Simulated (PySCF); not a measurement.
CH6AsBO2, SMILES COB(O)[AsH2].

Geometry optimised at r2SCAN-D4/def2-SVP. The structure was generated by enumeration, and PubChem lists no compound with its InChIKey, so it may never have been made. One conformer was computed; it need not be the lowest.

Calculation: r2SCAN-D4/def2-SVP (PySCF).

Frequencies are harmonic and unscaled.

| mode | ν (cm⁻¹) | IR (km/mol) | moving atoms (share of kinetic energy) |
|---|---|---|---|
| 1 | 68 | 0.1 | H 96 % |
| 2 | 96 | 1.2 | H 86 %, O 10 % |
| 3 | 137 | 5.8 | O 40 %, H 26 %, C 22 %, B 10 % |
| 4 | 171 | 1.0 | O 33 %, H 22 %, C 20 %, B 14 %, As 10 % |
| 5 | 262 | 11.9 | O 54 %, C 22 %, H 21 % |
| 6 | 297 | 1.2 | As 37 %, O 34 %, C 15 %, H 9 % |
| 7 | 445 | 49.2 | H 47 %, B 34 %, O 18 % |
| 8 | 541 | 52.8 | H 87 %, O 9 % |
| 9 | 651 | 5.5 | O 59 %, H 20 %, B 19 % |
| 10 | 675 | 17.2 | H 81 %, O 11 % |
| 11 | 690 | 7.4 | H 56 %, B 36 % |
| 12 | 943 | 95.1 | H 54 %, O 19 %, C 16 %, B 12 % |
| 13 | 993 | 39.4 | H 97 % |
| 14 | 1059 | 56.3 | H 34 %, O 31 %, C 29 % |
| 15 | 1167 | 0.6 | H 76 %, C 19 % |
| 16 | 1189 | 42.0 | H 69 %, C 19 % |
| 17 | 1247 | 452.5 | B 50 %, O 40 % |
| 18 | 1401 | 256.5 | H 42 %, B 36 %, O 13 %, C 9 % |
| 19 | 1469 | 7.4 | H 97 % |
| 20 | 1470 | 8.7 | H 96 % |
| 21 | 1508 | 131.5 | H 50 %, B 30 %, O 17 % |
| 22 | 2191 | 103.6 | H 99 % |
| 23 | 2231 | 75.2 | H 99 % |
| 24 | 3027 | 59.0 | H 97 % |
| 25 | 3120 | 26.1 | H 90 %, C 10 % |
| 26 | 3153 | 20.5 | H 90 %, C 10 % |
| 27 | 3883 | 78.9 | H 94 % |
